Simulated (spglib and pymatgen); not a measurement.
This cell was written in a non-standard basis with a shifted origin.

```yaml
crystal:
  lattice:
    - [1.92721, -5.08130, 0.00000]
    - [3.85442, 0.00000, 10.26110]
    - [-3.85442, 0.00000, 0.00000]
  atoms:
    - { symbol: O, position: [0.01405, 0.49031, 0.13596] }
    - { symbol: O, position: [0.92825, 0.99031, 0.09306] }
    - { symbol: O, position: [0.54533, 0.61251, 0.52380] }
    - { symbol: O, position: [0.36319, 0.84016, 0.66038] }
    - { symbol: O, position: [0.57911, 0.34016, 0.26834] }
    - { symbol: O, position: [0.84135, 0.16199, 0.72129] }
    - { symbol: O, position: [0.87025, 0.79875, 0.37250] }
    - { symbol: O, position: [0.07205, 0.29875, 0.47340] }
    - { symbol: O, position: [0.10095, 0.66199, 0.85109] }
    - { symbol: O, position: [0.39697, 0.11251, 0.94962] }
    - { symbol: Sc, position: [0.19677, 0.29492, 0.03193] }
    - { symbol: Sc, position: [0.08301, 0.98229, 0.66242] }
    - { symbol: Sc, position: [0.85929, 0.48229, 0.55056] }
    - { symbol: Sc, position: [0.74553, 0.79492, 0.80631] }
    - { symbol: Ti, position: [0.73863, 0.17235, 0.18029] }
    - { symbol: Ti, position: [0.20367, 0.67235, 0.41281] }
```

Question: What is the symmetry of this crystal? Give space group, standard cell and sites.

Answer: Orthorhombic, point group mm2, Pearson symbol oS32; the primitive cell holds 16 atoms. Sites, in one of the equivalent choices of origin:

Space group Cmc2₁ (No. 36); a = 3.8544 Å, b = 10.1626 Å, c = 10.2611 Å, α = 90.00°, β = 90.00°, γ = 90.00°

```tsv
atom	site	symmetry	x	y	z
Sc	4a	m..	0.0000	0.3628	0.4367
Sc	4a	m..	0.0000	0.6941	0.2494
Ti	4a	m..	0.0000	0.3663	0.0593
O	4a	m..	0.0000	0.5540	0.3915
O	4a	m..	0.0000	0.1851	0.5697
O	4a	m..	0.0000	0.2715	0.2413
O	4a	m..	0.0000	0.1996	0.9329
O	4a	m..	0.0000	0.5371	0.1191
```

Coordinates from mp-753401 of the Materials Project (computed, not measured). Analysis: spglib and pymatgen, 0.01 Å.
